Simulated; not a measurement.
Zn(Br)(GeH3) (BrGeH3Zn), SMILES [GeH3][Zn][Br].

Coordinates come from a PBE-D3(BJ)/def2-SVP optimisation.

Two levels are set side by side: PBE/def2-SVPD and CAM-B3LYP/def2-SVPD. Energy differences of separate SCF runs at the same geometry; the states with an electron removed or added have multiplicity 2 and 2. Differences are taken from unrounded values.

| quantity | PBE |
|---|---|
| vertical ionisation energy (eV) | 9.85 |
| vertical singlet–triplet gap (eV) | 4.99 |

Problem. These are the PBE values. What does CAM-B3LYP give? (The exact figures need the calculation; the answer reports its results.)

Solution. 
```
quantity                           CAM-B3LYP  PBE minus CAM-B3LYP
---------------------------------  ---------  -------------------
vertical ionisation energy (eV)        10.26                -0.41
vertical singlet–triplet gap (eV)       5.39                -0.40
```
